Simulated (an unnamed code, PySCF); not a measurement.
H$_{2}$Al (SMILES [AlH2]), doublet, at a GFN2-xTB geometry (such geometries of metal compounds can be far from the true shape) (the spin is typed, not shown lowest), atoms displaced at random by about 0.08 Å a coordinate. Base run: HF/6-31G, gradient in PySCF.

The PySCF input:
```python
from pyscf import gto, scf

mol = gto.M(
    atom='''
Al    0.03970123    0.12536919    0.05818806
H    -0.16846854   -1.49307758   -0.44785096
H    -0.92133328    1.14364736   -0.53402252
''',
    basis='6-31g',
    spin=1,
    verbose=4,
)

mf = scf.UHF(mol)
mf.kernel()
g = mf.nuc_grad_method()
grad = g.kernel()
```

Programs used: unnamed code, PySCF; a row that names a program was run with it.

The coordinate followed is x of atom 3.

The base run was repeated with changes; each row names its change, and settings that it needs were set with it.

```json
[
 {"change": "base", "dE/dx (Eh/bohr)": "0.017421", "net force (Eh/bohr)": "0.000000"},
 {"change": "finite difference step (bohr) = 1e-3; conv_tol = 1e-11", "dE/dx (Eh/bohr)": "0.017421", "net force (Eh/bohr)": "-"},
 {"change": "finite difference step (bohr) = 0.01; conv_tol = 1e-11", "dE/dx (Eh/bohr)": "0.017421", "net force (Eh/bohr)": "-"},
 {"change": "finite difference step (bohr) = 1e-5; conv_tol = 1e-11", "dE/dx (Eh/bohr)": "0.017421", "net force (Eh/bohr)": "-"},
 {"change": "finite difference step (bohr) = 0.2; conv_tol = 1e-11", "dE/dx (Eh/bohr)": "0.017529", "net force (Eh/bohr)": "-"},
 {"change": "code = unnamed", "dE/dx (Eh/bohr)": "0.017423", "net force (Eh/bohr)": "0.000000"},
 {"change": "conv_tol = 1e-6", "dE/dx (Eh/bohr)": "0.017427", "net force (Eh/bohr)": "0.000000"},
 {"change": "conv_tol = 1e-11", "dE/dx (Eh/bohr)": "0.017421", "net force (Eh/bohr)": "0.000000"},
 {"change": "density fitting = on", "dE/dx (Eh/bohr)": "0.017428", "net force (Eh/bohr)": "0.000000"},
 {"change": "density fitting = on; auxbasis_response = off", "dE/dx (Eh/bohr)": "0.017432", "net force (Eh/bohr)": "0.000066"},
 {"change": "finite difference step (bohr) = 0.05; conv_tol = 1e-11", "dE/dx (Eh/bohr)": "0.017428", "net force (Eh/bohr)": "-"},
 {"change": "conv_tol = 1e-4", "dE/dx (Eh/bohr)": "0.017501", "net force (Eh/bohr)": "0.000000"}
]
```

The net force is zero for an exact gradient.

Open shells are given as the SCF converged; they aren't shown to be the lowest states, and a large step between rows can be another state.
